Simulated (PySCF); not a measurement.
Gas-phase reaction: 5 CCl₃ + CF₃ ⇌ 3 ClF + 3 C₂Cl₄

Computed with PySCF (xtb for GFN2) and rigid-rotor harmonic-oscillator thermochemistry at 1 bar. Table values come from the NASA 1993 polynomials. † marks an energy on the PBE0/def2-TZVP geometry and frequencies; other levels use their own. 6-31G* has spherical d functions here. Open shells (unrestricted): CCl₃ (multiplicity 2), CF₃ (multiplicity 2); the rest are closed-shell singlets. GFN2 has no spin-polarisation term. B3LYP is the form with VWN-RPA correlation. The harmonic model lacks anharmonicity and excited electronic states, which grow with temperature; levels with a mode under 35 cm⁻¹ are left out. Soft modes under 120 cm⁻¹ make the harmonic entropy rough for C₂Cl₄. The table's entry may be an old estimate for CCl₃, CF₃, ClF, C₂Cl₄ (not checked at source).

```tsv
level	ΔH°(298 K), kJ	minus table	ΔG°(2000 K), kJ
table	-114.5	-	7.8
B3LYP/6-31G*	-6.6	107.9	168.5
B3LYP/def2-TZVP†	-38.0	76.5	144.1
BLYP/def2-TZVP†	-69.1	45.4	113.1
GFN2-xTB	-416.8	-302.3	-273.5
M06-2X/def2-TZVP†	-89.9	24.6	92.2
PBE/def2-TZVP†	-53.3	61.2	128.9
PBE0/def2-QZVP†	-7.3	107.2	174.8
PBE0/def2-TZVP	-0.8	113.7	181.4
ωB97X-V/def2-TZVP†	-46.7	67.8	135.4
```
